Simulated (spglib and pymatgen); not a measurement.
Ag₅P(S₂Cl)₂ structure problem

This cell was written in a non-standard basis with a shifted origin.

```
CELL_PARAMETERS angstrom
     -7.31379     5.12017    -4.24155
     -7.03408    -1.04112    -2.34541
     -1.45136    -7.90607     7.86223
ATOMIC_POSITIONS crystal
  Ag 0.38217 0.30863 0.22450
  Ag 0.44981 0.52227 0.56735
  Ag 0.44981 0.95971 0.56735
  Ag 0.44981 0.95971 0.94929
  Ag 0.44981 0.52227 0.94929
  Cl 0.96005 0.73075 0.68570
  Cl 0.96005 0.73075 0.34118
  P  0.26929 0.92151 0.16806
  S  0.89149 0.07150 0.97916
  S  0.66611 0.52469 0.51445
  S  0.66611 0.52469 0.21849
  S  0.89149 0.52712 0.97916
```

Q: Determine the space group and list the independent atoms.

A: Orthorhombic, point group mm2, Pearson symbol oS24; the primitive cell holds 12 atoms. Sites, in one of the equivalent choices of origin:

Space group Amm2 (No. 38); a = 7.488 Å, b = 11.244 Å, c = 6.334 Å, α = 90.00°, β = 90.00°, γ = 90.00°

```json
[
 {"atom": "Ag", "site": "8f", "symmetry": "1", "x": "0.2187", "y": "0.1910", "z": "0.1291"},
 {"atom": "Ag", "site": "2b", "symmetry": "mm2", "x": "0.5000", "y": "0.5000", "z": "0.0953"},
 {"atom": "P", "site": "2a", "symmetry": "mm2", "x": "0.0000", "y": "0.0000", "z": "0.5389"},
 {"atom": "S", "site": "4c", "symmetry": ".m.", "x": "0.2278", "y": "0.0000", "z": "0.3500"},
 {"atom": "S", "site": "4d", "symmetry": "m..", "x": "0.0000", "y": "0.3520", "z": "0.2373"},
 {"atom": "Cl", "site": "4e", "symmetry": "m..", "x": "0.5000", "y": "0.3277", "z": "0.3843"}
]
```

The structure is the DFT-relaxed one (GGA, GGA+U or r2SCAN) of Materials Project entry mp-559847. Analysis: spglib and pymatgen, 0.01 Å.
